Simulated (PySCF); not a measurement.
disilene (H4Si2), SMILES [SiH2]=[SiH2].

Geometry: B3LYP-D3(BJ)/def2-TZVP.

Level of theory: ωB97X/def2-TZVPD in PySCF.

Isolated molecule, no solvent.

```json
{
  "total_energy": "-581.31583 hartree",
  "point_group": "C2h",
  "highest_occupied_level": "-8.09 eV",
  "lowest_empty_level": "-0.31 eV",
  "orbital_gap": "7.79 eV",
  "dipole_moment": "0.00 D",
  "quadrupole, principal values (traceless, Buckingham form, about the centre of nuclear charge)": "-3.50, -0.20, 3.70 D·Å",
  "mean_static_polarisability": "76.1 bohr³ (11.28 Å³)",
  "polarisability_principal_values": "59.4, 63.1, 105.9 bohr³"
}
```
